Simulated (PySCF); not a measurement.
C₂H₃ClO₂Si, SMILES Cl[SiH]1OC=CO1.

Geometry: B3LYP-D3(BJ)/def2-SVP. This is a generated structure with no PubChem entry under its InChIKey; it may be hypothetical.

Level of theory: PBE0/def2-TZVP (PySCF).

Isolated molecule, no solvent.

Computed frontier levels, gap, dipole moment and polarisability:
```json
{
 "highest_occupied_level": "-6.57 eV",
 "lowest_empty_level": "0.14 eV",
 "orbital_gap": "6.71 eV",
 "dipole_moment": "1.09 D",
 "quadrupole, principal values (traceless, Buckingham form, about the centre of nuclear charge)": "-4.08, -3.27, 7.35 D·Å",
 "mean_static_polarisability": "59.2 bohr³ (8.78 Å³)",
 "polarisability_principal_values": "51.5, 55.7, 70.5 bohr³"
}
```
